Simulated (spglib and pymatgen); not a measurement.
# Ba2YFe3O8: one structure

```cif
data_Ba2Fe3O8Y
_chemical_formula_sum 'Ba2 Y1 Fe3 O8'
_space_group_name_H-M_alt 'P4/mmm'
_space_group_IT_number 123
_space_group_name_Hall '-P 4 2'
_cell_length_a 3.96854
_cell_length_b 3.96854
_cell_length_c 12.09297
_cell_angle_alpha 90.000
_cell_angle_beta 90.000
_cell_angle_gamma 90.000
loop_
_atom_site_label
_atom_site_type_symbol
_atom_site_symmetry_multiplicity
_atom_site_Wyckoff_symbol
_atom_site_fract_x
_atom_site_fract_y
_atom_site_fract_z
_atom_site_occupancy
Ba1 Ba 2 h 0.50000 0.50000 0.16240 1
Y1 Y 1 d 0.50000 0.50000 0.50000 1
Fe1 Fe 2 g 0.00000 0.00000 0.33951 1
Fe2 Fe 1 a 0.00000 0.00000 0.00000 1
O1 O 4 i 0.00000 0.50000 0.38372 1
O2 O 2 f 0.00000 0.50000 0.00000 1
O3 O 2 g 0.00000 0.00000 0.18464 1
```

List the strongest reflections for Cu Kα radiation (λ = 1.54184 Å).

Simulated powder pattern, Cu Kα, λ = 1.54184 Å (kinematic, ideal powder, no thermal factors, no anomalous dispersion; the 30 strongest lines at most, above 1 %, up to 2θ = 90°):

| 2θ (°) | I/Imax (%) | hkl |
|---|---|---|
| 7.31 | 4.3 | (001) |
| 22.05 | 4.1 | (003) |
| 22.40 | 8.9 | (100) |
| 23.59 | 1.1 | (101) |
| 29.55 | 1.6 | (004) |
| 31.64 | 100 | (103) |
| 31.89 | 42 | (110) |
| 32.76 | 2.0 | (111) |
| 35.26 | 2.1 | (112) |
| 37.17 | 1.5 | (005) |
| 39.11 | 17 | (113) |
| 44.98 | 12 | (006) |
| 45.72 | 30 | (200) |
| 50.81 | 2.6 | (106) |
| 51.32 | 2.2 | (203) |
| 51.49 | 2.3 | (210) |
| 56.19 | 22 | (116) |
| 56.67 | 37 | (213) |
| 66.08 | 14 | (206) |
| 66.66 | 8.9 | (220) |
| 70.73 | 2.2 | (216) |
| 74.56 | 8.4 | (109)+(224) |
| 75.66 | 7.8 | (303) |
| 75.80 | 7.0 | (310) |
| 79.01 | 1.0 | (119)+(304) |
| 80.09 | 3.9 | (313) |
| 84.05 | 7.0 | (226) |
| 87.72 | 1.2 | (209) |

The structure is the DFT-relaxed one (GGA, GGA+U or r2SCAN) of Materials Project entry mp-558860. By spglib and pymatgen, symprec 0.01 Å.
